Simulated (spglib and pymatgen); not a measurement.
Simulated powder pattern, Co Kα, λ = 1.79026 Å (kinematic, ideal powder, no thermal factors, no anomalous dispersion; the 14 strongest lines at most, above 1 %, up to 2θ = 90°):

```csv
2θ (°),I/Imax (%)
19.63,9.4
27.01,8.9
33.02,9.1
37.37,32
37.44,100
37.97,23
39.74,9.9
42.55,21
46.26,29
48.33,16
53.87,50
67.44,36
67.58,21
79.68,15
```

### Question
Which structure gives this pattern?
(A) Sr3Fe2Cu2S2O5, I4/mmm (No. 139), a = b = 3.9652 Å, c = 26.6583 Å, α = β = γ = 90.00°
(B) Sr2FeCuSO3, P4/nmm, origin choice 1 (No. 129), a = b = 3.9519 Å, c = 15.7504 Å, α = β = γ = 90.00°
(C) Sr3Sc2Cu2S2O5, I4/mmm (No. 139), a = b = 4.0963 Å, c = 26.1584 Å, α = β = γ = 90.00°
(D) Sr2GaCuSO3, P4/nmm, origin choice 1 (No. 129), a = b = 3.9032 Å, c = 15.8384 Å, α = β = γ = 90.00°

### Answer
B, Sr2FeCuSO3, P4/nmm, origin choice 1 (No. 129), a = b = 3.9519 Å, c = 15.7504 Å, α = β = γ = 90.00°

Other candidates: Sr3Sc2Cu2S2O5, DFT-relaxed, Materials Project mp-15900; Sr2GaCuSO3, DFT-relaxed, Materials Project mp-9425; Sr3Fe2Cu2S2O5, DFT-relaxed, Materials Project mp-505310.

Coordinates from mp-505312 of the Materials Project (computed, not measured). Worked out with spglib and pymatgen to 0.01 Å.
